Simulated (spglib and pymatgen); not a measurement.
Space group P-3m1 (No. 164); a = 4.3290 Å, b = 4.3290 Å, c = 5.6259 Å, α = 90.00°, β = 90.00°, γ = 120.00°

```tsv
atom	site	symmetry	x	y	z
Bi	2d	3m.	0.3333	0.6667	0.2449
Pd	1b	-3m.	0.0000	0.0000	0.5000
Pt	1a	-3m.	0.0000	0.0000	0.0000
```

Question: Which lines does a powder of this crystal give with Cu Kα1 radiation (λ = 1.54056 Å)?

Answer: Simulated powder pattern, Cu Kα1, λ = 1.54056 Å (kinematic, ideal powder, no thermal factors, no anomalous dispersion; the 30 strongest lines at most, above 1 %, up to 2θ = 90°):

| 2θ (°) | I/Imax (%) | hkl |
|---|---|---|
| 15.74 | 4.5 | (0001) |
| 23.71 | 6.1 | (1 0 -1 0) |
| 28.59 | 100 | (0 1 -1 1)+(1 0 -1 1) |
| 31.78 | 1.1 | (0002) |
| 40.04 | 81 | (0 1 -1 2)+(1 0 -1 2) |
| 41.69 | 71 | (1 1 -2 0) |
| 44.83 | 2.3 | (1 1 -2 1) |
| 51.33 | 21 | (2 0 -2 1)+(0 2 -2 1) |
| 53.36 | 1.8 | (1 1 -2 2) |
| 54.68 | 18 | (1 0 -1 3)+(0 1 -1 3) |
| 59.18 | 26 | (2 0 -2 2)+(0 2 -2 2) |
| 66.41 | 6.1 | (0004) |
| 68.19 | 18 | (1 2 -3 1)+(2 1 -3 1) |
| 71.04 | 8.4 | (0 2 -2 3)+(2 0 -2 3) |
| 74.99 | 26 | (1 2 -3 2)+(2 1 -3 2) |
| 76.11 | 13 | (3 0 -3 0) |
| 81.56 | 21 | (1 1 -2 4) |
| 85.90 | 11 | (2 1 -3 3)+(1 2 -3 3) |

Coordinates from mp-1227322 of the Materials Project (computed, not measured). By spglib and pymatgen, symprec 0.01 Å.
